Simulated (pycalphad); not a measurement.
An equivalent pycalphad script:

```python
from pycalphad import Database, equilibrium, calculate, variables as v
import numpy as np
db = Database('COST507.tdb')
comps = ['AL', 'TA', 'VA']
phases = ['AL3M_D022', 'AL3TA2_H', 'AL3TA2_L', 'BCC_A2', 'FCC_A1', 'LIQUID', 'SIGMA']
eq = equilibrium(db, comps, phases, {v.X('TA'): 0.0456, v.T: np.arange(1850, 499, -40), v.P: 101325, v.N: 1}, output=['HM', 'SM'])
```

Source of the numbers: pycalphad with the COST 507 light-alloy database (1999); pressure 1 atm. These are 1990s assessments: newer ones move some temperatures and phases. Amounts are mole fractions of atoms. Kinetics are ignored, which matters at the lower temperatures.

Results at three of the temperatures:

```
T = 1210.00 K, P = 101325 Pa, N = 1 mol of atoms
G = -63601 J/mol, H = 29790 J/mol, S = 77.18 J/(mol K)  (SER reference)
chemical potentials (J/mol): Al -58808, Ta -163915
phase             fraction      x(Al)      x(Ta)
LIQUID              0.8231     0.9983     0.0017
AL3M_D022           0.1769     0.7500     0.2500
```

```
T = 930.00 K, P = 101325 Pa, N = 1 mol of atoms
G = -43167 J/mol, H = 12040 J/mol, S = 59.36 J/(mol K)  (SER reference)
chemical potentials (J/mol): Al -37647, Ta -158698
phase             fraction      x(Al)      x(Ta)
FCC_A1              0.8204     0.9991   0.000852
AL3M_D022           0.1796     0.7500     0.2500
```

```
T = 610.00 K, P = 101325 Pa, N = 1 mol of atoms
G = -26134 J/mol, H = 2277 J/mol, S = 46.58 J/(mol K)  (SER reference)
chemical potentials (J/mol): Al -20458, Ta -144930
phase             fraction      x(Al)      x(Ta)
FCC_A1              0.8177     1.0000   3.69e-05
AL3M_D022           0.1823     0.7500     0.2500
```

Changes of the phase set, refined by bisection:

| T (K) | phases above | phases below |
|---|---|---|
| 1682.5 | liquid | AL3M_D022 + liquid |
| 934.0 | AL3M_D022 + liquid | AL3M_D022 + fcc |

Database names, with the compositions (at.%) that they take in these runs: AL3M_D022: Al 75 Ta 25. FCC_A1 is fcc.
